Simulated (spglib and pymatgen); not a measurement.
Simulated powder pattern, Fe Kα, λ = 1.93735 Å (kinematic, ideal powder, no thermal factors, no anomalous dispersion; the 14 strongest lines at most, above 1 %, up to 2θ = 90°):

```json
[
 {"2θ (°)": "14.68", "I/Imax (%)": "22"},
 {"2θ (°)": "22.68", "I/Imax (%)": "20"},
 {"2θ (°)": "33.39", "I/Imax (%)": "35"},
 {"2θ (°)": "36.96", "I/Imax (%)": "70"},
 {"2θ (°)": "39.60", "I/Imax (%)": "100"},
 {"2θ (°)": "39.82", "I/Imax (%)": "26"},
 {"2θ (°)": "45.08", "I/Imax (%)": "44"},
 {"2θ (°)": "50.47", "I/Imax (%)": "44"},
 {"2θ (°)": "55.47", "I/Imax (%)": "13"},
 {"2θ (°)": "57.48", "I/Imax (%)": "21"},
 {"2θ (°)": "59.83", "I/Imax (%)": "31"},
 {"2θ (°)": "68.54", "I/Imax (%)": "14"},
 {"2θ (°)": "70.33", "I/Imax (%)": "22"},
 {"2θ (°)": "75.90", "I/Imax (%)": "20"}
]
```

Problem. Which structure gives this pattern?
(A) LaCoC2, Cc (No. 9), a = 5.4577 Å, b = 5.4613 Å, c = 7.4082 Å, α = γ = 90.00°, β = 102.40°
(B) La4C2Br5, Immm (No. 71), a = 4.0289 Å, b = 8.3253 Å, c = 18.3366 Å, α = β = γ = 90.00°
(C) La(BC)2, P4/mbm (No. 127), a = b = 5.3906 Å, c = 3.9903 Å, α = β = γ = 90.00°
(D) La3SnC, Pm-3m (No. 221), a = b = c = 5.2203 Å, α = β = γ = 90.00°

Solution. B, La4C2Br5, Immm (No. 71), a = 4.0289 Å, b = 8.3253 Å, c = 18.3366 Å, α = β = γ = 90.00°

Other candidates: LaCoC2, DFT-relaxed, Materials Project mp-1078624; La(BC)2, DFT-relaxed, Materials Project mp-10852; La3SnC, DFT-relaxed, Materials Project mp-1206443.

The structure is the DFT-relaxed one (GGA, GGA+U or r2SCAN) of Materials Project entry mp-569873. (spglib and pymatgen; tolerance 0.01 Å.)
